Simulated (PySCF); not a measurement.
Gas-phase reaction: 2 Al + N2 + 6 HF = 2 AlF3.NH3

Method: PySCF energies plus ideal-gas RRHO corrections (1 bar). † marks an energy on the PBE0/def2-TZVP geometry and frequencies; other levels use their own. CCSD(T) freezes the core. 6-31G* has spherical d functions here. Open shells (unrestricted): Al (multiplicity 2, electronic degeneracy 6); the rest are closed-shell singlets. Spin-orbit splitting is ignored; it lowers the true energy and changes the entropy of Al. B3LYP is the form with VWN-RPA correlation. Adducts (AlF3.NH3) have no counterpoise correction, and HF, PBE, BLYP, B3LYP and PBE0 lack dispersion. AlF3.NH3: computed as isolated molecules; such fragments, hydroxides, amides, oligomers or adducts are transient or little studied in the gas. CCSD(T) isn't extrapolated to the basis-set limit; its ΔH°(298 K) is -1833.3 kJ in def2-SVP and -1819.6 kJ in def2-TZVPP. The harmonic model lacks anharmonicity and excited electronic states, which grow with temperature; levels with a mode under 35 cm⁻¹ are left out. Soft modes under 120 cm⁻¹ make the harmonic entropy rough for AlF3.NH3.

ΔH° and ΔS° at 298 K: B3LYP/6-31G* -2031 kJ, -872 J/K; B3LYP/def2-TZVP† -1844 kJ, -861 J/K; BLYP/def2-TZVP† -1778 kJ, -861 J/K; CCSD(T)/def2-SVP† -1833 kJ, -861 J/K.

Q: With the heat capacities included, give log10 K (1 bar) at 500, 800, 1000, 1200, 2000 K from B3LYP/6-31G*, B3LYP/def2-TZVP†, BLYP/def2-TZVP†, CCSD(T)/def2-SVP†.

A: 
| T (K) | B3LYP/6-31G* | B3LYP/def2-TZVP† | BLYP/def2-TZVP† | CCSD(T)/def2-SVP† |
|---|---|---|---|---|
| 500 | 166.4 | 147.5 | 140.6 | 146.4 |
| 800 | 86.8 | 75.2 | 70.9 | 74.5 |
| 1000 | 60.3 | 51.2 | 47.8 | 50.6 |
| 1200 | 42.8 | 35.2 | 32.4 | 34.8 |
| 2000 | 8.1 | 3.8 | 2.1 | 3.6 |
